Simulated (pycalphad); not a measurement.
An equivalent pycalphad script:

```python
from pycalphad import Database, equilibrium, calculate, variables as v
import numpy as np
db = Database('COST507.tdb')
comps = ['CE', 'AL', 'VA']
phases = ['AL11_CEND3H', 'AL11_CEND3L', 'AL2_CEND', 'AL3_CEND', 'AL_CEND', 'AL_CEND3H', 'AL_CEND3L', 'BCC_A2', 'FCC_A1', 'LIQUID']
eq = equilibrium(db, comps, phases, {v.X('AL'): 0.2098, v.T: np.arange(1200, 399, -20), v.P: 101325, v.N: 1}, output=['HM', 'SM'])
```

Source of the numbers: pycalphad with the COST 507 light-alloy database (1999); pressure 1 atm. The data set is of 1999 and partly superseded. Amounts are mole fractions of atoms. Diffusion is slow at the low end, where real alloys seldom reach equilibrium.

Results at three of the temperatures:

```
T = 1040.00 K, P = 101325 Pa, N = 1 mol of atoms
G = -96135 J/mol, H = 9704 J/mol, S = 101.77 J/(mol K)  (SER reference)
chemical potentials (J/mol): Ce -91600, Al -113218
phase             fraction      x(Ce)      x(Al)
LIQUID              1.0000     0.7902     0.2098
```

```
T = 740.00 K, P = 101325 Pa, N = 1 mol of atoms
G = -68469 J/mol, H = -7291 J/mol, S = 82.67 J/(mol K)  (SER reference)
chemical potentials (J/mol): Ce -58007, Al -107875
phase             fraction      x(Ce)      x(Al)
AL_CEND3H           0.8392     0.7500     0.2500
FCC_A1              0.1608     1.0000   1.28e-10
```

```
T = 720.00 K, P = 101325 Pa, N = 1 mol of atoms
G = -66825 J/mol, H = -7941 J/mol, S = 81.78 J/(mol K)  (SER reference)
chemical potentials (J/mol): Ce -56089, Al -107258
phase             fraction      x(Ce)      x(Al)
AL_CEND3H           0.8392     0.7500     0.2500
FCC_A1              0.1608     1.0000    8.3e-11
```

Changes of the phase set, refined by bisection:

```csv
T (K),phases above,phases below
943.5,LIQUID,AL_CEND3H + LIQUID
857.5,AL_CEND3H + LIQUID,AL_CEND3H + FCC_A1
523.1,AL_CEND3H + FCC_A1,AL_CEND3L + FCC_A1
```

Database names, with the compositions (at.%) that they take in these runs: AL_CEND3H: Ce 75 Al 25; AL_CEND3L: Ce 75 Al 25. FCC_A1 is fcc.
